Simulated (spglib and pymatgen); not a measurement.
```yaml
crystal:
  lattice:
    - [5.71891, 0.00000, 0.00000]
    - [1.74220, 5.85502, 0.00000]
    - [2.43467, 1.14287, 7.18756]
  atoms:
    - { symbol: Na, position: [0.70250, 0.04850, 0.59640] }
    - { symbol: Na, position: [0.29750, 0.95150, 0.40360] }
    - { symbol: Na, position: [0.32280, 0.44620, 0.38700] }
    - { symbol: Na, position: [0.67720, 0.55380, 0.61300] }
    - { symbol: Na, position: [0.51970, 0.74520, 0.98950] }
    - { symbol: Na, position: [0.48030, 0.25480, 0.01050] }
    - { symbol: Li, position: [0.88600, 0.35990, 0.15520] }
    - { symbol: Li, position: [0.11400, 0.64010, 0.84480] }
    - { symbol: W, position: [0.10140, 0.15960, 0.79670] }
    - { symbol: W, position: [0.89860, 0.84040, 0.20330] }
    - { symbol: O, position: [0.01210, 0.22830, 0.57260] }
    - { symbol: O, position: [0.98790, 0.77170, 0.42740] }
    - { symbol: O, position: [0.84930, 0.94740, 0.92760] }
    - { symbol: O, position: [0.15070, 0.05260, 0.07240] }
    - { symbol: O, position: [0.84490, 0.42140, 0.89320] }
    - { symbol: O, position: [0.15510, 0.57860, 0.10680] }
    - { symbol: O, position: [0.64630, 0.66570, 0.27220] }
    - { symbol: O, position: [0.35370, 0.33430, 0.72780] }
    - { symbol: O, position: [0.35030, 0.87940, 0.72610] }
    - { symbol: O, position: [0.64970, 0.12060, 0.27390] }
```

Question: Reduce this cell to its standard setting and name the space group.

Answer: Triclinic, point group -1, Pearson symbol aP20; the primitive cell holds 20 atoms. Sites, in one of the equivalent choices of origin:

Space group P-1 (No. 2); a = 5.719 Å, b = 6.109 Å, c = 7.674 Å, α = 76.51°, β = 71.50°, γ = 73.43°

```csv
atom,site,symmetry,x,y,z
Na,2i,1,0.7025,0.0485,0.5964
Na,2i,1,0.3228,0.4462,0.3870
Na,2i,1,0.4803,0.2548,0.0105
Li,2i,1,0.8860,0.3599,0.1552
W,2i,1,0.1014,0.1596,0.7967
O,2i,1,0.0121,0.2283,0.5726
O,2i,1,0.1507,0.0526,0.0724
O,2i,1,0.1551,0.5786,0.1068
O,2i,1,0.3537,0.3343,0.7278
O,2i,1,0.6497,0.1206,0.2739
```

Structure: Materials Project mp-557309, relaxed with DFT. Worked out with spglib and pymatgen to 0.01 Å.
